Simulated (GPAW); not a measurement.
# Fe2 on Cu4 001: which magnetic order is lowest, part 2 of 2

Does Fe2 on Cu4 001 prefer parallel or opposed moments, or none?

GPAW 26.7.0; PBE; plane waves with GPAW's PAW setups, scalar-relativistic.

So far. Step 2 (Start 1: ferro ++): After 46 cycles the largest moment stands at 2.80 μB.

## 3. Run 2 (antiferro +-)

Another pattern of signs weighs the neighbour shells otherwise.

Input file order2.py:

```python
import json
import numpy as np
from ase import Atoms
from ase.parallel import paropen, parprint
from gpaw import GPAW

atoms = Atoms(['Cu', 'Cu', 'Cu', 'Cu', 'Fe', 'Fe'],
    cell=[[2.556191, 0.0, 0.0],
         [0.0, 2.556191, 0.0],
         [0.0, 0.0, 21.0295]],
    scaled_positions=[[0.0, 0.0, 0.285313],
         [0.5, 0.5, 0.371188],
         [0.0, 0.0, 0.457063],
         [0.5, 0.5, 0.542937],
         [0.0, 0.0, 0.628812],
         [0.5, 0.5, 0.714687]],
    pbc=True,
    magmoms=[0.0, 0.0, 0.0, 0.0, 2.6, -2.6])
atoms.calc = GPAW(mode={'name': 'pw', 'ecut': 450},
    xc='PBE',
    kpts={'size': (18, 18, 1), 'gamma': True},
    occupations={'name': 'fermi-dirac', 'width': 0.05},
    convergence={'density': 1e-05, 'energy': 1e-05},
    maxiter=250,
    mixer={'name': 'pulay', 'beta': 0.03, 'nmaxold': 8, 'weight': 100},
    symmetry={'tolerance': 1e-4},
    txt='order2.txt')
e = atoms.get_potential_energy(force_consistent=True)
res = {'free_energy': e, 'energy_sigma0': atoms.get_potential_energy(), 'fermi_energy': atoms.calc.get_fermi_level()}
res['moments'] = atoms.get_magnetic_moments().tolist()
res['total'] = atoms.get_magnetic_moment()
parprint('site moments (muB):', np.round(res['moments'], 3))
parprint(f"total moment: {res['total']:.3f} muB")
parprint(f'free energy: {e:.6f} eV')
atoms.calc.write('order2.gpw')
with paropen('results.json', 'w') as f:
    json.dump(res, f)
```

Launch:

```
$ OMP_NUM_THREADS=1 mpirun -n 4 gpaw python order2.py > order2.log
```

Numbers of over 12 decimals in the logs are rounded to 6 here.

The log of the run:

```text
site moments (muB): [-0.000e+00  1.000e-03 -3.000e-03  7.400e-02  2.254e+00 -2.451e+00]
total moment: -0.109 muB
free energy: -30.395036 eV

--- order2.txt ---
Input parameters:
  mode=PW(ecut=450),
  convergence={'density': 1e-05, 'energy': 1e-05},
  kpts=MonkhorstPack(size=(18, 18, 1), gamma=True),
  maxiter=250,
  mixer=Pulay(name='pulay', nmaxold=8, beta=0.03, weight=100, sigma=0.015, g_ss=None),
  occupations=Occupations(name='fermi-dirac', width=0.05),
  symmetry=Symmetry(tolerance=0.0001),
  xc=XC(name='PBE')

Diagonalizing LCAO Hamiltonian
Converting LCAO to pw mode
   .-----.
  /|     |
 * |     |
 | |     |
 | |     |
 | |     |
 | |     |
 | |     |
 | | Fe  |
 | |     |
 | |     |
 | |     |
 Fe|     |
 | | Cu  |
 | |     |
 | |     |
 Cu|     |
 | | Cu  |
 | |     |
 | |     |
 | |     |
 Cu|     |
 | |     |
 | |     |
 | |     |
 | |     |
 | .-----.
 |/     /
 *-----*

Atoms  # Å, Bohr magnetons
|   | symbol |        x |        y |         z |    initial magnetic moments |
|---|--------|----------|----------|-----------|-----------------------------|
| 0 |     Cu | 0.000000 | 0.000000 |  5.999990 | ( 0.0000,  0.0000,  0.0000) |
| 1 |     Cu | 1.278096 | 1.278096 |  7.805898 | ( 0.0000,  0.0000,  0.0000) |
| 2 |     Cu | 0.000000 | 0.000000 |  9.611806 | ( 0.0000,  0.0000,  0.0000) |
| 3 |     Cu | 1.278096 | 1.278096 | 11.417694 | ( 0.0000,  0.0000,  0.0000) |
| 4 |     Fe | 0.000000 | 0.000000 | 13.223602 | ( 0.0000,  0.0000,  2.6000) |
| 5 |     Fe | 1.278096 | 1.278096 | 15.029510 | ( 0.0000,  0.0000, -2.6000) |

Unit cell  # Å
| periodic |        x |        y |         z |   lengths |    angles |
|----------|----------|----------|-----------|-----------|-----------|
|      yes | 2.556191 | 0.000000 |  0.000000 |  2.556191 | 90.000000 |
|      yes | 0.000000 | 2.556191 |  0.000000 |  2.556191 | 90.000000 |
|      yes | 0.000000 | 0.000000 | 21.029500 | 21.029500 | 90.000000 |

Number of symmetries: 8

BZ-sampling:
  Number of BZ points: 324
  Number of IBZ points: 55

  Monkhorst-Pack size: [18, 18, 1]
  Monkhorst-Pack shift: [0.027778, 0.027778, 0.0]

Plane wave coefficients: 3024
Cutoff: 450.000000 eV

Spin-components: 2 (collinear spins)
Bands:           40
Projectors:      36
Spin-degeneracy: 1
Datatype:        complex128

Parallelization:
  kpt:    4
  domain: 1
  band:   1

Density:
  Valence electrons: 60.0
  Components: 2
  Grid points: [ 14  14 105]
  Charge: 0.0  # |e|

Potential:
  Grid points: [ 14  14 105]

[... setups left out ...]
Reference energy: -249324.716564  # eV

eigensolver:
  PPCG
  Converge bands: occupied
  niter=2

density mixing:
  Pulay-Mixer
  Linear mixing parameters: 0.03
  Old densities: 8
  Fourier metric: weight=100, sigma=0.015

occupation numbers:
  Fermi-Dirac:
    width: 0.0500  # eV

poisson solver:
  ecut: 3600.000000  # eV

xc functional:
  name: PBE with 2 nearest neighbor stencil

convergence criteria:
- Maximum integral of absolute [dens]ity change: 1e-05 electrons / valence electron
- Maximum [total energy] change in last 3 cyles: 1e-05 eV / valence electron
- Maximum integral of absolute [eigenst]ate change: 4e-08 eV^2 / valence electron
maximum number of iterations: 250

SCF iterations
|iter     |      energy | eigst |  dens |  magmom |
|---------|-------------|-------|-------|---------|
|iter:   1|       0s |  -51.848770 | +0.31 |       |  -0.0000|
|iter:   2|       4s | -101.933061 | +0.91 | -0.43 |  +0.0011|
|iter:   3|       8s |  -34.219600 | +0.44 | -0.40 |  +0.0232|
|iter:   4|      13s |  -31.959101 | -0.15 | -0.90 |  +0.0033|
|iter:   5|      17s |  -31.321359 | -1.26 | -1.04 |  +0.0079|
|iter:   6|      22s |  -31.113589 | -2.33 | -1.16 |  -0.0045|
|iter:   7|      26s |  -30.655170 | -2.02 | -1.22 |  -0.0183|
|iter:   8|      30s |  -30.387258 | -2.06 | -1.30 |  -0.0102|
|iter:   9|      35s |  -30.358315 | -2.52 | -1.52 |  -0.0068|
|iter:  10|      39s |  -30.346604 | -3.23 | -1.65 |  -0.0131|
[... 40 iterations left out ...]
|iter:  51|     209s |  -30.374128c| -8.04c| -4.57 |  -0.1072|
|iter:  52|     212s |  -30.374126c| -8.00c| -4.59 |  -0.1076|
|iter:  53|     214s |  -30.374126c| -8.51c| -4.61 |  -0.1077|
|iter:  54|     216s |  -30.374125c| -8.08c| -4.62 |  -0.1081|
|iter:  55|     218s |  -30.374124c| -8.42c| -4.67 |  -0.1084|
|iter:  56|     220s |  -30.374124c| -8.42c| -4.74 |  -0.1086|
|iter:  57|     222s |  -30.374124c| -8.51c| -4.84 |  -0.1087|
|iter:  58|     224s |  -30.374123c| -8.48c| -4.91 |  -0.1089|
|iter:  59|     226s |  -30.374123c| -8.66c| -4.99 |  -0.1091|
|iter:  60|     228s |  -30.374123c| -9.00c| -5.06c|  -0.1090|

Converged in 60 steps
Energy contributions relative to reference atoms: (reference = -249324.716564)

Energy contributions:
  Kinetic:         -39.565685
  Coulomb:          30.172516
  Zero:              0.812548
  External:          0.000000
  Xc:              -21.772588
  Entropy:          -0.041827
  Spinorbit:         0.000000
  ----------------------------
  Free energy:     -30.395036
  Extrapolated:    -30.374123

dipole moment: (-17.364279, -17.364279, -0.002218)  # |e|*Ang

Total magnetic moment: (0.000000, 0.000000, -0.108994)

Local magnetic moments
|        x |        y |         z |
|----------|----------|-----------|
| 0.000000 | 0.000000 | -0.000481 |  # Cu   0
| 0.000000 | 0.000000 |  0.001321 |  # Cu   1
| 0.000000 | 0.000000 | -0.003055 |  # Cu   2
| 0.000000 | 0.000000 |  0.073938 |  # Cu   3
| 0.000000 | 0.000000 |  2.254448 |  # Fe   4
| 0.000000 | 0.000000 | -2.450588 |  # Fe   5

Fermi level: 2.372
Eigenvalues  # (at kpt = [-0.000, -0.000, 0.000])
| band index |      eig [eV] | occ [0-1] |      eig [eV] | occ [0-1] |
|------------|---------------|-----------|---------------|-----------|
|          0 |        -6.638 |     1.000 |        -6.623 |     1.000 |
|        ... |               |           |               |           |
|         24 |         0.760 |     1.000 |         0.695 |     1.000 |
|         25 |         0.897 |     1.000 |         0.742 |     1.000 |
|         26 |         0.908 |     1.000 |         0.745 |     1.000 |
|         27 |         0.908 |     1.000 |         0.845 |     1.000 |
|         28 |         0.922 |     1.000 |         0.845 |     1.000 |
|         29 |         1.084 |     1.000 |         0.898 |     1.000 |
|         30 |         1.205 |     1.000 |         1.311 |     1.000 |
|         31 |         2.267 |     0.890 |         1.993 |     0.999 |
|         32 |         2.609 |     0.009 |         2.848 |     0.000 |
|         33 |         3.435 |     0.000 |         3.338 |     0.000 |
|         34 |         3.435 |     0.000 |         3.338 |     0.000 |
|         35 |         3.733 |     0.000 |         3.674 |     0.000 |
|         36 |         4.293 |     0.000 |         4.040 |     0.000 |
|         37 |         6.582 |     0.000 |         6.610 |     0.000 |
|         38 |         7.247 |     0.000 |         7.252 |     0.000 |
|         39 |         9.172 |     0.000 |         9.148 |     0.000 |

No gap
No difference between direct/indirect transitions
```

Run time: 4 min. Hardware: 4 MPI ranks of Arm Neoverse V2, shared host; peak memory 1 GiB.

Spin moment in the augmentation sphere by atom:

```csv
atom,spin moment in the augmentation sphere (μB)
Cu1,0.00
Cu2,0.00
Cu3,0.00
Cu4,0.07
Fe5,2.25
Fe6,-2.45
```

This step gave:

| Property | Result |
| --- | --- |
| magnetization | -0.1090 μB |
| final state | ferrimagnetic |

It lies 122 meV a seeded atom over the first start, and its largest moment is 2.45 μB against 2.80 μB.

## 4. Run 3 (no spin polarisation)

A run without seeds gives the energy of the state without moments.

nospin.py is the script of step 3 with these lines changed:

```diff
@@ -16,4 +16,3 @@
          [0.5, 0.5, 0.714687]],
-    pbc=True,
-    magmoms=[0.0, 0.0, 0.0, 0.0, 2.6, -2.6])
+    pbc=True)
 atoms.calc = GPAW(mode={'name': 'pw', 'ecut': 450},
@@ -26,11 +25,7 @@
     symmetry={'tolerance': 1e-4},
-    txt='order2.txt')
+    txt='nospin.txt')
 e = atoms.get_potential_energy(force_consistent=True)
 res = {'free_energy': e, 'energy_sigma0': atoms.get_potential_energy(), 'fermi_energy': atoms.calc.get_fermi_level()}
-res['moments'] = atoms.get_magnetic_moments().tolist()
-res['total'] = atoms.get_magnetic_moment()
-parprint('site moments (muB):', np.round(res['moments'], 3))
-parprint(f"total moment: {res['total']:.3f} muB")
 parprint(f'free energy: {e:.6f} eV')
-atoms.calc.write('order2.gpw')
+atoms.calc.write('nospin.gpw')
 with paropen('results.json', 'w') as f:
```

Launch:

```
$ OMP_NUM_THREADS=1 mpirun -n 4 gpaw python nospin.py > nospin.log
```

The log of the run:

```text
free energy: -29.546971 eV

--- nospin.txt ---
Input parameters:
  mode=PW(ecut=450),
  convergence={'density': 1e-05, 'energy': 1e-05},
  kpts=MonkhorstPack(size=(18, 18, 1), gamma=True),
  maxiter=250,
  mixer=Pulay(name='pulay', nmaxold=8, beta=0.03, weight=100, sigma=0.015, g_ss=None),
  occupations=Occupations(name='fermi-dirac', width=0.05),
  symmetry=Symmetry(tolerance=0.0001),
  xc=XC(name='PBE')

[...]
|          0 |        -6.702 |     2.000 |
|        ... |               |           |
|         23 |         0.536 |     2.000 |
|         24 |         0.706 |     2.000 |
|         25 |         0.706 |     2.000 |
|         26 |         0.757 |     2.000 |
[...]
|         36 |         3.745 |     0.000 |
|         37 |         6.553 |     0.000 |
|         38 |         7.207 |     0.000 |
|         39 |         9.127 |     0.000 |

No gap
No difference between direct/indirect transitions

[key lines of the parts left out:]
Free energy:     -29.546971
Converged in 44 steps
dipole moment: (-17.374782, -17.374782, -0.014957)  # |e|*Ang
Fermi level: 2.218
```

Wall time 83 s (4 MPI ranks); peak memory 0.87 GiB; 5.6 min of CPU time.

Read from the output:

* final state: non-magnetic (no spin polarisation)

It lies 546 meV a seeded atom over the first start.

## 5. The states side by side

These are free energies at a smearing of 0.05 eV, so its entropy term is in the differences. They are divided by the number of seeded atoms, so that cells of unlike size compare.

Orders:

```csv
start,final state,typed order kept,energy over the lowest (meV a seeded atom),largest site moment (μB),net moment (μB a primitive cell),mesh matched,CPU time (s)
ferro ++,ferromagnetic,yes,0,2.8,5.635,yes,784.3
antiferro +-,ferrimagnetic,yes,121.7,2.451,0.109,yes,947.7
no spin polarisation,non-magnetic,-,545.7,0,0,yes,333.3
```

## 6. Summary of results

- lowest state found: ferromagnetic (typed ferro ++)
- largest site moment: 2.80 μB
- next state: ferrimagnetic, 122 meV a seeded atom higher
- energy gained by spin polarisation: 546 meV a seeded atom

The lowest state found is ferromagnetic, reached from the start ferro ++, with moments up to 2.80 μB. The next state costs 122 meV a seeded atom. This is the lowest of 3 finished starts, no proof of the ground state.

[Logs and program files are shortened in this print: banners, set-up blocks, solver, clock and traceback lines can be left out without a mark of their own.]

[Logs are printed without paths, hosts, clocks, repeated set-up lines and the standing remarks that a program may print on its own settings, such as how far it seeks lower states.]

[Hosts, paths, dates, database ids (printed as entryN), source tags and the programs' standing remarks are cut or masked in the printed files.]

[Where a cell is said to come from a database of computed structures, the database is the Materials Project.]
